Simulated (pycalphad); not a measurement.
An equivalent pycalphad script:

```python
from pycalphad import Database, equilibrium, calculate, variables as v
import numpy as np
db = Database('COST507.tdb')
comps = ['CU', 'MG', 'VA']
phases = ['CUMG2', 'FCC_A1', 'HCP_A3', 'LAVES_C15', 'LIQUID']
eq = equilibrium(db, comps, phases, {v.X('MG'): 0.4627, v.T: np.arange(1600, 349, -25), v.P: 101325, v.N: 1}, output=['HM', 'SM'])
```

All values are pycalphad results on the COST 507 light-alloy database (1999) (1 atm), not direct measurements. No gas phase is included, though pure Mg would boil below 1600 K. These are 1990s assessments: newer ones move some temperatures and phases. Amounts are mole fractions of atoms. Diffusion is slow at the low end, where real alloys seldom reach equilibrium.

Results at three of the temperatures:

```
T = 1350.00 K, P = 101325 Pa, N = 1 mol of atoms
G = -88439 J/mol, H = 32310 J/mol, S = 89.44 J/(mol K)  (SER reference)
chemical potentials (J/mol): Cu -86181, Mg -91061
phase             fraction      x(Cu)      x(Mg)
LIQUID              1.0000     0.5373     0.4627
```

```
T = 1225.00 K, P = 101325 Pa, N = 1 mol of atoms
G = -77453 J/mol, H = 28261 J/mol, S = 86.30 J/(mol K)  (SER reference)
chemical potentials (J/mol): Cu -75387, Mg -79851
phase             fraction      x(Cu)      x(Mg)
LIQUID              1.0000     0.5373     0.4627
```

```
T = 1050.00 K, P = 101325 Pa, N = 1 mol of atoms
G = -62770 J/mol, H = 22698 J/mol, S = 81.40 J/(mol K)  (SER reference)
chemical potentials (J/mol): Cu -60931, Mg -64905
phase             fraction      x(Cu)      x(Mg)
LIQUID              1.0000     0.5373     0.4627
```

Changes of the phase set, refined by bisection:

```
T (K)         phases above        phases below
------  ------------------  ------------------
1001.9              liquid  LAVES_C15 + liquid
825.4   LAVES_C15 + liquid   CUMG2 + LAVES_C15
```

Database names, with the compositions (at.%) that they take in these runs: LAVES_C15: Cu 64-67 Mg 33-36; CUMG2: Mg 67 Cu 33.
